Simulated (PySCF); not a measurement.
Gas-phase reaction: GaHCl₂ + Cl₂ = GaCl₃ + HCl

Method: PySCF energies (xtb for GFN2) plus ideal-gas RRHO corrections (1 bar). † marks an energy on the PBE0/def2-TZVP geometry and frequencies; other levels use their own. MP2 freezes the core. 6-31G* has spherical d functions here. All species are closed-shell singlets. B3LYP is the form with VWN-RPA correlation. Ga: all electrons, no relativistic terms. GaHCl₂: computed as isolated molecules; such fragments, hydroxides, amides, oligomers or adducts are transient or little studied in the gas. MP2 isn't extrapolated to the basis-set limit.

```csv
level,"ΔH°(298 K), kJ"
B3LYP/def2-TZVP†,-257
GFN2-xTB,[?]
HF/6-31G*,[?]
M06-2X/def2-TZVP†,-277
MP2/def2-SVP†,-317
PBE0/def2-SVP†,[?]
```

**Question.** What belongs in the gaps?

**Answer.** 
- GFN2-xTB, ΔH°(298 K), kJ: -217
- HF/6-31G*, ΔH°(298 K), kJ: -291
- PBE0/def2-SVP†, ΔH°(298 K), kJ: -285
